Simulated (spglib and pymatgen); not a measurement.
Space group Cmcm (No. 63); a = 4.4899 Å, b = 16.8623 Å, c = 7.6368 Å, α = 90.00°, β = 90.00°, γ = 90.00°

| atom | site | symmetry | x | y | z |
|---|---|---|---|---|---|
| Yb | 4c | m2m | 0.0000 | 0.1282 | 0.2500 |
| In | 8f | m.. | 0.0000 | 0.3179 | 0.0485 |
| In | 4c | m2m | 0.0000 | 0.0653 | 0.7500 |
| In | 4b | 2/m.. | 0.0000 | 0.5000 | 0.0000 |
| Pd | 4c | m2m | 0.0000 | 0.2275 | 0.7500 |

Task: List all atoms of the conventional cell.

Result: 24 atoms, in fractional coordinates:

```tsv
atom	x	y	z
Yb	0.0000	0.1282	0.2500
Yb	0.0000	0.8718	0.7500
Yb	0.5000	0.3718	0.7500
Yb	0.5000	0.6282	0.2500
In	0.0000	0.3179	0.0485
In	0.0000	0.3179	0.4515
In	0.0000	0.6821	0.5485
In	0.0000	0.6821	0.9515
In	0.5000	0.1821	0.5485
In	0.5000	0.1821	0.9515
In	0.5000	0.8179	0.0485
In	0.5000	0.8179	0.4515
In	0.0000	0.0653	0.7500
In	0.0000	0.9347	0.2500
In	0.5000	0.4347	0.2500
In	0.5000	0.5653	0.7500
In	0.0000	0.5000	0.0000
In	0.0000	0.5000	0.5000
In	0.5000	0.0000	0.0000
In	0.5000	0.0000	0.5000
Pd	0.0000	0.2275	0.7500
Pd	0.0000	0.7725	0.2500
Pd	0.5000	0.2725	0.2500
Pd	0.5000	0.7275	0.7500
```

Coordinates from mp-567404 of the Materials Project (computed, not measured). Worked out with spglib and pymatgen to 0.01 Å.
